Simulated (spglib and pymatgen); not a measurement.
```cif
data_Mg8Sc4
_chemical_formula_sum 'Mg8 Sc4'
_space_group_name_H-M_alt 'Cmcm'
_space_group_IT_number 63
_space_group_name_Hall '-C 2c 2'
_cell_length_a 3.26968
_cell_length_b 16.47416
_cell_length_c 5.16158
_cell_angle_alpha 90.000
_cell_angle_beta 90.000
_cell_angle_gamma 90.000
loop_
_atom_site_label
_atom_site_type_symbol
_atom_site_symmetry_multiplicity
_atom_site_Wyckoff_symbol
_atom_site_fract_x
_atom_site_fract_y
_atom_site_fract_z
_atom_site_occupancy
Mg1 Mg 4 c 0.00000 0.11044 0.75000 1
Mg2 Mg 4 c 0.00000 0.22479 0.25000 1
Sc1 Sc 4 c 0.00000 0.55731 0.25000 1
```

Problem. What layers does a cut along (010) meet, and what is the surface unit cell?

Solution. Surface mesh 3.270 Å × 5.162 Å, angle 90.0°, area 16.88 Å². The stacking repeats (up to a lateral shift) every 8.237 Å. Layers (atoms within 0.1 Å grouped), per mesh:

```tsv
layer	height (Å)	atoms	gap to next (Å)
1	0.00	Sc	0.88
2	0.88	Mg	1.88
3	2.76	Mg	0.83
4	3.59	Mg	1.88
5	5.47	Mg	0.88
6	6.35	Sc	1.89
```

Coordinates from mp-1185774 of the Materials Project (computed, not measured). Analysis: spglib and pymatgen, 0.01 Å.
